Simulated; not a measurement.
# Se on Pt(100): change of the work function, part 3 of 4

How does Se on the hollow site change the work function of Pt(100) as the layer fills?

Plane-wave DFT, PBE, built-in PAW.

So far, work function, upper face (eV): step 2 (the clean slab) 5.66; step 3 (37 atoms, coverage 0.111 ML, cell 3x3) 5.32.

**4. The covered slab, k-mesh 6×6×1, coverage 0.25 ML**

System of this step: Se/Pt(100). The cell holds 17 atoms: 16 Pt and 1 Se. Cell: a = 5.544 Å, b = 5.544 Å, c = 25.702 Å, α = 90.0°, β = 90.0°, γ = 90.0°. Vacuum lies along c.

Another coverage, to see how the dipoles act on each other as their distance changes.

input.yaml reads:

```yaml
crystal:
  lattice:
    - [5.5437171646, 0.0, 0.0]
    - [0.0, 5.5437171646, 0.0]
    - [0.0, 0.0, 25.7023289771]
  atoms:
    - { symbol: Pt, position: [0.25, 0.25, 0.3501628202] }
    - { symbol: Pt, position: [0.0, 0.0, 0.426420501] }
    - { symbol: Pt, position: [0.25, 0.25, 0.5044312626] }
    - { symbol: Pt, position: [0.0, 0.0, 0.581211683] }
    - { symbol: Pt, position: [0.25, 0.75, 0.3501628202] }
    - { symbol: Pt, position: [0.0, 0.5, 0.426420501] }
    - { symbol: Pt, position: [0.25, 0.75, 0.5044312626] }
    - { symbol: Pt, position: [0.0, 0.5, 0.581211683] }
    - { symbol: Pt, position: [0.75, 0.25, 0.3501628202] }
    - { symbol: Pt, position: [0.5, 0.0, 0.426420501] }
    - { symbol: Pt, position: [0.75, 0.25, 0.5044312626] }
    - { symbol: Pt, position: [0.5, 0.0, 0.581211683] }
    - { symbol: Pt, position: [0.75, 0.75, 0.3501628202] }
    - { symbol: Pt, position: [0.5, 0.5, 0.426420501] }
    - { symbol: Pt, position: [0.75, 0.75, 0.5044312626] }
    - { symbol: Pt, position: [0.5, 0.5, 0.581211683] }
    - { symbol: Se, position: [0.25, 0.25, 0.6498371798] }
kpoints:
  mp_grid: { grid: [6, 6, 1] }
hamiltonian:
  xc: pbe
scf:
  occupations: { method: fermi_dirac, width: 0.1 }
  convergence: { dr2_threshold: 1.0e-08 }
efield:
  axis: 3
  dipole_correction: true
  ramp_position: 0.97
  ramp_width: 0.06
relax:
  f_tol: 0.02
  max_steps: 60
  constraints: [{ sites: [0, 1, 4, 5, 8, 9, 12, 13] }]
output:
  dos: { projected: true, e_range: [-8, 4] }
  write_potential: true
  write_density: true
  volumetric_format: npy
  elf: true
```

Command:

```bash
dft run input.yaml --threads 4 --pin off --max-ram 16384MiB --backend cpu --events-out ev --progress --plain --runs-dir out
```

Numbers of over 12 decimals in the logs are rounded to 6 here.

The log of the run:

```text
[...]
Crystal: 17 atoms, lattice volume = 789.905 Å³
Basis set: ecut = 420 eV, 15481 PW (Γ), exchange–correlation on 80×80×360 points (8 copies of the dense FFT grid, shifted against one another)
Bands: 183, of which v1, the nominal top of the filled ones, is band 152 counted from 1 (151 counted from 0)
Symmetry: 8 space group operations
[...]
k-points: 10 of 36
[...]
SCF iter   1: F=—  HF=-205833.101348 eV  |F-HF|=—  |Δ(HF+E_count)|=         —  Δρ=8.40e-3  dr2=7.76e0  ethr=1.77e-3  p=0.071 e·Å  D=1.64e-2 V/Å  ΔV_dip=-0.42 eV  dr2_dipole=2.43e0  V_vac-E_F(+/−)=4.72/5.14 eV  ⟨swp⟩=7.5  Hψ=7636  notcnv=0  defer=104
[...]
SCF iter  13: F=-205832.970580 eV  HF=-205832.970580 eV  |F-HF|=9.78e-9  |Δ(HF+E_count)|=   3.45e-8  Δρ=4.71e-7  dr2=4.12e-9  ethr=3.29e-12  p=0.136 e·Å  D=3.12e-2 V/Å  ΔV_dip=-0.80 eV  dr2_dipole=1.55e-12  V_vac-E_F(+/−)=4.87/5.68 eV  ⟨swp⟩=17.3  Hψ=13999  notcnv=0
SCF 1 converged in 13 iterations: F = -205832.970580 eV  dr2 = 4.12e-9
[...]
relax step   1: F+E_penalty+E_count = -205832.97058022 eV  Δ(F+E_penalty+E_count) = +0.000e0 eV  max|allowed force component| = 2.005e0 eV/Å  Δτ_max = 0.0000 Å  (13 SCF iters, accepted)
[...]
SCF iter  12: F=-205833.388982 eV  HF=-205833.388982 eV  |F-HF|=1.00e-8  |Δ(HF+E_count)|=   2.85e-8  Δρ=3.62e-7  dr2=3.24e-9  ethr=3.29e-12  p=0.128 e·Å  D=2.93e-2 V/Å  ΔV_dip=-0.75 eV  dr2_dipole=2.33e-12  V_vac-E_F(+/−)=4.92/5.67 eV  ⟨swp⟩=15.7  Hψ=12564  notcnv=0
SCF 2 converged in 12 iterations: F = -205833.388982 eV  dr2 = 3.24e-9
relax step   2: F+E_penalty+E_count = -205833.38898218 eV  Δ(F+E_penalty+E_count) = -4.184e-1 eV  max|allowed force component| = 2.443e-1 eV/Å  Δτ_max = 0.1958 Å  (12 SCF iters, accepted)
SCF iter   1: F=—  HF=-205833.400145 eV  |F-HF|=—  |Δ(HF+E_count)|=         —  Δρ=1.49e-3  dr2=1.82e-2  ethr=4.07e-5  p=0.128 e·Å  D=2.93e-2 V/Å  ΔV_dip=-0.75 eV  dr2_dipole=2.62e-4  V_vac-E_F(+/−)=4.93/5.68 eV  ⟨swp⟩=2.9  Hψ=3356  notcnv=0  defer=139
[...]
SCF iter  11: F=-205833.397170 eV  HF=-205833.397170 eV  |F-HF|=6.58e-9  |Δ(HF+E_count)|=   2.67e-8  Δρ=3.85e-7  dr2=3.13e-9  ethr=3.29e-12  p=0.129 e·Å  D=2.96e-2 V/Å  ΔV_dip=-0.76 eV  dr2_dipole=4.18e-11  V_vac-E_F(+/−)=4.92/5.68 eV  ⟨swp⟩=13.8  Hψ=12637  notcnv=0
SCF 3 converged in 11 iterations: F = -205833.397170 eV  dr2 = 3.13e-9
[...]
relax step   3: F+E_penalty+E_count = -205833.39716983 eV  Δ(F+E_penalty+E_count) = -8.188e-3 eV  max|allowed force component| = 4.902e-2 eV/Å  Δτ_max = 0.0257 Å  (11 SCF iters, accepted)
SCF iter   1: F=—  HF=-205833.398322 eV  |F-HF|=—  |Δ(HF+E_count)|=         —  Δρ=2.83e-4  dr2=5.56e-4  ethr=2.50e-6  p=0.129 e·Å  D=2.96e-2 V/Å  ΔV_dip=-0.76 eV  dr2_dipole=1.19e-5  V_vac-E_F(+/−)=4.91/5.68 eV  ⟨swp⟩=2.1  Hψ=3220  notcnv=0  defer=94
[...]
SCF iter   8: F=-205833.397513 eV  HF=-205833.397513 eV  |F-HF|=2.18e-8  |Δ(HF+E_count)|=   4.01e-8  Δρ=6.48e-7  dr2=8.74e-9  ethr=3.29e-12  p=0.129 e·Å  D=2.96e-2 V/Å  ΔV_dip=-0.76 eV  dr2_dipole=3.04e-10  V_vac-E_F(+/−)=4.92/5.68 eV  ⟨swp⟩=10.7  Hψ=13098  notcnv=0
SCF 4 converged in 8 iterations: F = -205833.397513 eV  dr2 = 8.74e-9
relax step   4: F+E_penalty+E_count = -205833.39751313 eV  Δ(F+E_penalty+E_count) = -3.433e-4 eV  max|allowed force component| = 3.494e-3 eV/Å  Δτ_max = 0.0055 Å  (8 SCF iters, accepted)
[...]
SCF converged after 8 iterations
Free energy (F): -205833.397513 eV
[...]
Internal energy: -205832.562037 eV  (E = F + TS)
E sigma→0 (E₀):  -205832.979775 eV
Entropy (-TS):   -0.835476 eV (-49.146 meV/atom)
Fermi energy:    3.855410 eV
Dipole field:    D = 0.029589 V/Å  (p = 0.129165 e·Å, saw-weighted, corrected)
Work function:   Φ+ = 4.9156 eV   Φ− = 5.6761 eV
[...]
--- Forces (eV/Å), atoms counted from 1 ---
  atom   1  Pt     0.00000000     0.00000000    -0.30337884
  atom   2  Pt    -0.08460831    -0.08460831     0.08209204
  atom   3  Pt     0.00000000     0.00000000    -0.00197613
  atom   4  Pt    -0.00148797    -0.00148797     0.00009271
  atom   5  Pt     0.00000000     0.00000000    -0.03366749
  atom   6  Pt    -0.08460831     0.08460831     0.08209204
  atom   7  Pt     0.00000000     0.00000000     0.00349423
  atom   8  Pt    -0.00148797     0.00148797     0.00009271
  atom   9  Pt     0.00000000     0.00000000    -0.03366749
  atom  10  Pt     0.08460831    -0.08460831     0.08209204
  atom  11  Pt    -0.00000000     0.00000000     0.00349423
  atom  12  Pt     0.00148797    -0.00148797     0.00009271
  atom  13  Pt     0.00000000     0.00000000     0.04024903
  atom  14  Pt     0.08460831     0.08460831     0.08209204
  atom  15  Pt     0.00000000     0.00000000    -0.00280277
  atom  16  Pt     0.00148797     0.00148797     0.00009271
  atom  17  Se     0.00000000     0.00000000    -0.00050212
  max |Σ_I F_I| component: 1.83e-5 eV/Å
--- Band table (eV; the first three rows and the last of 10) ---
  k-point 0: bands = [... 148 lower, 3.8285, 3.9507, 4.0997, 4.0997, 4.3351, 4.4224, 4.4683, 4.6799, ... 27 higher]
  k-point 1: bands = [... 148 lower, 3.8250, 3.8312, 3.9708, 4.0750, 4.1210, 4.2570, 4.2778, 4.4112, ... 27 higher]
  k-point 2: bands = [... 148 lower, 3.6959, 3.7489, 3.7643, 3.8627, 3.8790, 3.9219, 4.0884, 4.1113, ... 27 higher]
  k-point 9: bands = [... 148 lower, 2.8727, 3.0452, 3.4160, 3.4160, 3.8439, 3.8672, 3.9015, 3.9081, ... 27 higher]
--- Relaxed structure (4 steps of the walk, 4 accepted, 0 SCFs on fresh bases) ---
  F+E_penalty+E_count = -205833.39751313 eV   max|allowed force component| = 3.494e-3 eV/Å
  atoms:
    - { symbol: Pt, position: [0.25, 0.25, 0.350163] }
    - { symbol: Pt, position: [0.0, 0.0, 0.426421] }
    - { symbol: Pt, position: [0.25, 0.25, 0.503407] }
    - { symbol: Pt, position: [-0.00504947, -0.00504947, 0.584777] }
    - { symbol: Pt, position: [0.25, 0.75, 0.350163] }
    - { symbol: Pt, position: [0.0, 0.5, 0.426421] }
    - { symbol: Pt, position: [0.25, 0.75, 0.504383] }
    - { symbol: Pt, position: [-0.00504947, 0.505049, 0.584777] }
    - { symbol: Pt, position: [0.75, 0.25, 0.350163] }
    - { symbol: Pt, position: [0.5, 0.0, 0.426421] }
    - { symbol: Pt, position: [0.75, 0.25, 0.504383] }
    - { symbol: Pt, position: [0.505049, -0.00504947, 0.584777] }
    - { symbol: Pt, position: [0.75, 0.75, 0.350163] }
    - { symbol: Pt, position: [0.5, 0.5, 0.426421] }
    - { symbol: Pt, position: [0.75, 0.75, 0.507931] }
    - { symbol: Pt, position: [0.505049, 0.505049, 0.584777] }
    - { symbol: Se, position: [0.25, 0.25, 0.642193] }
```

Elapsed: 3.4 min, on 4 threads of Arm Neoverse V1, shared host; peak memory 3.6 GiB; 13 min of CPU time.

Relaxation path:

```csv
step,energy less that of the first step (eV),largest force component (eV/Å)
1,0.0000,2.0046
2,-0.4184,0.2443
3,-0.4266,0.0490
4,-0.4269,0.0035
```

The run keeps the 8 symmetry operations that it works with, so distortions that break them were not tested.

The atoms that moved most (Å):

```csv
atom,dx,dy,dz,length
Se17,0.000,0.000,-0.196,0.196
Pt16,0.028,0.028,0.092,0.100
Pt12,0.028,-0.028,0.092,0.100
Pt8,-0.028,0.028,0.092,0.100
Pt4,-0.028,-0.028,0.092,0.100
Pt15,0.000,0.000,0.090,0.090
Pt3,0.000,0.000,-0.026,0.026
```

The relaxed structure:

```
Pt Se
1.0
     5.54372    0.00000    0.00000
     0.00000    5.54372    0.00000
     0.00000    0.00000   25.70233
Pt Se
16 1
Direct
  0.25000 0.25000 0.35016
  0.00000 0.00000 0.42642
  0.25000 0.25000 0.50341
  0.99495 0.99495 0.58478
  0.25000 0.75000 0.35016
  0.00000 0.50000 0.42642
  0.25000 0.75000 0.50438
  0.99495 0.50505 0.58478
  0.75000 0.25000 0.35016
  0.50000 0.00000 0.42642
  0.75000 0.25000 0.50438
  0.50505 0.99495 0.58478
  0.75000 0.75000 0.35016
  0.50000 0.50000 0.42642
  0.75000 0.75000 0.50793
  0.50505 0.50505 0.58478
  0.25000 0.25000 0.64219
```

This step gave:

```yaml
energy_at_zero_smearing: -205832.9798 eV
work_function_upper_face: 4.916 eV
work_function_lower_face: 5.676 eV
dipole_along_the_normal: 0.1292 e·Å
step_between_the_vacuum_levels: -0.7605 eV
```

The density of states has structure finer than the step of the table below, so its rows give means over 0.25 eV, whole bins alone (the curve runs from -8 to 1.98 eV). Peaks (eV: height): -4.720: 47.2, -3.370: 41.6, -3.310: 53.2, -3.190: 56.9, -2.980: 62.6, -2.710: 49.6, -2.110: 46.4.

Table of density of states by energy, zero at the Fermi level; means over each step:

energy (eV), density of states (states/eV a cell) and a bar:
```
    -7.75        1.3 
    -7.50        2.9 #
    -7.25        3.8 ##
    -7.00        4.7 ###
    -6.75        7.8 #####
    -6.50        9.8 ######
    -6.25       16.5 ###########
    -6.00       19.2 #############
    -5.75       23.6 #################
    -5.50       21.5 ###############
    -5.25       16.9 ############
    -5.00       16.3 ###########
    -4.75       28.5 ####################
    -4.50       18.1 #############
    -4.25       23.0 ################
    -4.00       25.2 ##################
    -3.75       25.4 ##################
    -3.50       23.4 #################
    -3.25       41.5 ##############################
    -3.00       27.4 ###################
    -2.75       22.7 ################
    -2.50       21.3 ###############
    -2.25       30.0 #####################
    -2.00       27.5 ####################
    -1.75       24.1 #################
    -1.50       25.4 ##################
    -1.25       29.5 #####################
    -1.00       27.3 ###################
    -0.75       28.6 ####################
    -0.50       27.0 ###################
    -0.25       21.3 ###############
     0.00       30.1 ######################
     0.25       16.7 ############
     0.50        9.4 ######
     0.75        7.6 #####
     1.00        6.7 ####
     1.25        3.3 ##
     1.50        5.5 ###
     1.75        5.7 ###
```

Projected DOS per atom over height of the atomic layer and energy from the Fermi level. Layers: Pt4 Pt4 Pt4 Pt4 Se from below.

Ten even steps from '_' (0.03 states/eV) to '@' (2.37 states/eV), each cell a mean:
```
....__....
________..
........::
::::--::::
####**==..
%%##**++..
@@++++##..
%%==++%%..
##==++##..
@@==++##..
**====##::
%%@@%%%%--
==++****::
++**##++::
==++++**--
--++====::
==%%++----
--##**--++
..----::::
__::......
____..____
__________
```
Columns: height of the atomic layer (Å) from 9 to 16.5 (not evenly spaced); rows upwards: energy from the Fermi level (eV) from -7.96 to 1.95.

Valence density in the ca plane at fractional y = 0.250, with atoms of Pt and Se within 0.2 Å of it. It is the smooth field of the valence electrons, not physical close to the nuclei.

Values in units of 1e0 e/Å³, 8 rows by 16 columns, each cell a mean:
```
0.3 1.4 0.4 0.3 0.4 1.4 0.3 0.3 0.1 0.0 0.0 0.0 0.0 0.0 0.0 0.0
1.3 8.3 1.5 0.2 1.7 8.2 1.2 0.1 0.1 0.0 0.0 0.0 0.0 0.0 0.0 0.0
0.9 6.2 1.1 0.2 1.3 6.1 0.9 0.2 0.1 0.0 0.0 0.0 0.0 0.0 0.0 0.0
0.2 0.7 0.3 0.3 0.3 0.7 0.3 0.3 0.2 0.1 0.0 0.0 0.0 0.0 0.0 0.0
0.3 1.4 0.4 0.3 0.5 1.4 0.3 0.3 0.6 0.5 0.0 0.0 0.0 0.0 0.0 0.0
1.3 8.3 1.5 0.2 1.9 8.1 1.1 0.2 9.2 7.1 0.1 0.0 0.0 0.0 0.0 0.0
0.9 6.2 1.1 0.2 1.4 6.0 0.8 0.3 5.0 4.0 0.1 0.0 0.0 0.0 0.0 0.0
0.2 0.7 0.3 0.3 0.3 0.7 0.3 0.3 0.4 0.2 0.0 0.0 0.0 0.0 0.0 0.0
```
Columns run along c (16.0 Å, from fractional 0.30 to 0.92 of the cell), rows up along a (5.5 Å). Atoms in or near the plane, at fractional coordinates: Pt at (0.35, 0.25), Pt at (0.50, 0.25), Pt at (0.35, 0.75), Pt at (0.50, 0.75), Se at (0.64, 0.25).

Electrostatic potential energy in the ca plane at fractional y = 0.250, with atoms of Pt and Se within 0.2 Å of it. With pseudopotentials it is smooth inside the atoms' cores, unlike the true potential.

Values in eV, 8 rows by 16 columns, each cell a mean:
```
  4 -15   2   4   1 -15   3   5   7   8   9   9   9   9   9   9
-11 -65 -13   7 -17 -64 -10   7   9   9   9   9   9   9   9   9
 -7 -56  -9   6 -12 -55  -6   7   8   9   9   9   9   9   9   9
  6  -4   4   4   4  -4   5   4   6   8   9   9   9   9   9   9
  4 -15   2   4   1 -15   3   4  -5  -2   8   9   9   9   9   9
-11 -65 -13   7 -18 -64  -9   4 -11 -10   6   9   9   9   9   9
 -7 -56  -9   6 -13 -55  -5   4 -12 -10   7   9   9   9   9   9
  6  -4   4   4   3  -4   5   4   0   2   8   9   9   9   9   9
```
Columns run along c (16.0 Å, from fractional 0.30 to 0.92 of the cell; values clipped at the 3rd and 97th percentile), rows up along a (5.5 Å). Atoms in or near the plane, at fractional coordinates: Pt at (0.35, 0.25), Pt at (0.50, 0.25), Pt at (0.35, 0.75), Pt at (0.50, 0.75), Se at (0.64, 0.25).

ELF in the ca plane at fractional y = 0.250, with atoms of Pt and Se within 0.2 Å of it. It is the smooth field of the valence electrons, not physical close to the nuclei.

Ten even steps from '0' (0.00) to '9' (0.89), each cell a mean:
```
22333222222222332222322221110000000000000000
23455432222224554222222110000000000000000000
24677642111236776322111100000000000000000000
34677752111247777421111000000000000000000000
24677642111236776322111100000000000000000000
23455432222224553222222110000000000000000000
22333222222222332222322222110000000000000000
22333222232222332222223455543100000000000000
22333322222223333222235778886420000000000000
23566532212235665321246768998631000000000000
34677742111247776421146425999741000000000000
34677742111247776421146426999741000000000000
23566532212235664321246768998631000000000000
22333322222223332222235778886410000000000000
22333222232222332222223455543100000000000000
```
Columns run along c (16.0 Å, from fractional 0.30 to 0.92 of the cell), rows up along a (5.5 Å). Atoms in or near the plane, at fractional coordinates: Pt at (0.35, 0.25), Pt at (0.50, 0.25), Pt at (0.35, 0.75), Pt at (0.50, 0.75), Se at (0.64, 0.25).

The relaxation took 4 steps and lowered the energy by 0.43 eV; the largest force on the free atoms ends at 0.0035 eV/Å.

By hand: a sheet of dipoles makes a step −p/(ε₀A) in the electron's potential. With e/ε₀ = 180.95 V·Å, p = 0.1292 e·Å and A = 30.73 Å², that is −180.95 × (0.1292) / 30.73 = -0.761 eV, and the two vacuum levels of the run differ by -0.761 eV.

The covered face has 4.92 eV, -0.74 eV against the clean one; the bare back face has moved by +0.02 eV, a measure of how thin the slab is.

**5. The covered slab, k-mesh 6×6×1, coverage 0.5 ML**

System of this step: Se/Pt(100). The cell holds 18 atoms: 16 Pt and 2 Se. Its edges and angles: a = 5.544 Å, b = 5.544 Å, c = 25.702 Å, α = 90.0°, β = 90.0°, γ = 90.0°. Vacuum lies along c.

Another coverage, to see how the dipoles act on each other as their distance changes.

input.yaml, as its differences from that of step 4:

```diff
@@ -23,2 +23,3 @@
     - { symbol: Se, position: [0.25, 0.25, 0.6498371798] }
+    - { symbol: Se, position: [0.75, 0.75, 0.6498371798] }
 kpoints:
```

The log of the run:

```text
[...]
Crystal: 18 atoms, lattice volume = 789.905 Å³
Basis set: ecut = 420 eV, 15481 PW (Γ), exchange–correlation on 80×80×360 points (8 copies of the dense FFT grid, shifted against one another)
Bands: 192, of which v1, the nominal top of the filled ones, is band 160 counted from 1 (159 counted from 0)
Symmetry: 16 space group operations
[...]
- { symbol: Pt, position: [0.25, 0.75, 0.502369] }
    - { symbol: Pt, position: [0, 0.5, 0.586347] }
[...]
- { symbol: Pt, position: [0.75, 0.75, 0.350163] }
    - { symbol: Pt, position: [0.5, 0.5, 0.426421] }
    - { symbol: Pt, position: [0.75, 0.75, 0.508011] }
    - { symbol: Pt, position: [0.5, 0.5, 0.586347] }
    - { symbol: Se, position: [0.25, 0.25, 0.646696] }
    - { symbol: Se, position: [0.75, 0.75, 0.646696] }
[key lines of the parts left out:]
SCF converged after 11 iterations
Free energy (F): -211303.833718 eV
Fermi energy:    4.541122 eV
Dipole field:    D = 0.057161 V/Å  (p = 0.249526 e·Å, saw-weighted, corrected)
Work function:   Φ+ = 4.2303 eV   Φ− = 5.6995 eV
```

Wall time 2.9 min (4 threads); peak memory 3.7 GiB; 11 min of CPU time.

[end of part 3 of 4]

[Logs are printed without paths, hosts, clocks, repeated set-up lines and the standing remarks that a program may print on its own settings, such as how far it seeks lower states.]

[Hosts, paths, dates, database ids (printed as entryN), source tags and the programs' standing remarks are cut or masked in the printed files.]

[Maps of the electrostatic potential energy from the program leave out the sawtooth potential of an applied field or a dipole correction, so their vacuum need not be flat; planar profiles and work functions include it.]
